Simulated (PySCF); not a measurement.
Gas-phase reaction: SiF₄ + 3 SiCl₄ → 4 SiCl₃F

Method: PySCF energies (xtb for GFN2) plus ideal-gas RRHO corrections (1 bar). † marks an energy on the PBE0/def2-TZVP geometry and frequencies; other levels use their own. All species are closed-shell singlets.

GFN2-xTB gives ΔH°(298 K) = 32 kJ.

Q: What do ωB97X-V/def2-TZVP†, r2SCAN/def2-TZVP†, M06-2X/def2-TZVP† give?

A: ωB97X-V/def2-TZVP†: 2 kJ; r2SCAN/def2-TZVP†: 2 kJ; M06-2X/def2-TZVP†: 11 kJ. For scale, ΔH°(298 K) is 32 kJ at this level, 4 kJ at ωB97M-V/def2-TZVP†, and runs from -19 to 32 kJ over the 20 levels computed († marks an energy on the PBE0/def2-TZVP geometry).
